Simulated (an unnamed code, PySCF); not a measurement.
Potential energy curve for NaH, singlet.

Methods: RKS-LDA (SVWN5)/6-31G* = restricted LDA (SVWN5)/6-31G*, spherical d (PySCF); UKS-PBE = unrestricted PBE/def2-TZVP (unnamed code); RHF/LANL2DZ = restricted Hartree-Fock/LANL2DZ, with its core potentials past Ne in PySCF.

Total energies in hartree (comparable only within one method and basis):

```
R / Å  RKS-LDA (SVWN5)/6-31G*     UKS-PBE  RHF/LANL2DZ
-----  ----------------------  ----------  -----------
1.42               -161.94094  -162.69356     -0.66309
1.52               -161.95559  -162.70889     -0.68220
1.61               -161.96419  -162.71792     -0.69387
1.68               -161.96854  -162.72254     -0.70011
1.76               -161.97154  -162.72579     -0.70481
1.84               -161.97287  -162.72735     -0.70743
1.89               -161.97302  -162.72763     -0.70821
1.95               -161.97263  -162.72740     -0.70841
2.03               -161.97134  -162.72632     -0.70766
2.07               -161.97042  -162.72551     -0.70692
2.22               -161.96580  -162.72130     -0.70254
2.39               -161.95916  -162.71511     -0.69546
2.57               -161.95139  -162.70782     -0.68662
2.85               -161.93915  -162.69629     -0.67177
3.13               -161.92764  -162.68613     -0.65679
3.41               -161.91732  -162.67843     -0.64241
3.72               -161.90738  -162.67220     -0.62756
4.22               -161.89456  -162.66573     -0.60644
4.69               -161.88564  -162.66226     -0.58970
5.17               -161.87898  -162.66031     -0.57532
5.69               -161.87388  -162.66013     -0.56238
6.56               -161.86884  -162.66007     -0.54612
7.61               -161.86621  -162.66006     -0.53397
```

The restricted form behind RKS-LDA (SVWN5)/6-31G*, RHF/LANL2DZ keeps the bonding electrons paired and can't separate into open-shell fragments. The unrestricted determinant behind UKS-PBE is spin-contaminated at 3.13 to 7.61 Å (<S²> up to 1.0, against 0.00 for a pure singlet).
